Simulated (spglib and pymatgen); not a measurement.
## DyNbO$_{4}$ in P2/c

Space group P2/c (No. 13); a = 5.124 Å, b = 5.439 Å, c = 5.329 Å, α = γ = 90.00°, β = 95.58°

```tsv
atom	site	symmetry	x	y	z
Dy	2e	2	0.0000	0.2410	0.2500
Nb	2f	2	0.5000	0.7057	0.2500
O	4g	1	0.2514	0.0758	0.5918
O	4g	1	0.2620	0.5591	0.4810
```

Expand the sites to the full conventional cell.

12 atoms, in fractional coordinates:

```json
[
 {"atom": "Dy", "x": "0.0000", "y": "0.2410", "z": "0.2500"},
 {"atom": "Dy", "x": "0.0000", "y": "0.7590", "z": "0.7500"},
 {"atom": "Nb", "x": "0.5000", "y": "0.2943", "z": "0.7500"},
 {"atom": "Nb", "x": "0.5000", "y": "0.7057", "z": "0.2500"},
 {"atom": "O", "x": "0.2514", "y": "0.0758", "z": "0.5918"},
 {"atom": "O", "x": "0.2514", "y": "0.9242", "z": "0.0918"},
 {"atom": "O", "x": "0.7486", "y": "0.0758", "z": "0.9082"},
 {"atom": "O", "x": "0.7486", "y": "0.9242", "z": "0.4082"},
 {"atom": "O", "x": "0.2620", "y": "0.4409", "z": "0.9810"},
 {"atom": "O", "x": "0.2620", "y": "0.5591", "z": "0.4810"},
 {"atom": "O", "x": "0.7380", "y": "0.4409", "z": "0.5190"},
 {"atom": "O", "x": "0.7380", "y": "0.5591", "z": "0.0190"}
]
```

Coordinates from mp-1178380 of the Materials Project (computed, not measured). Analysis: spglib and pymatgen, 0.01 Å.
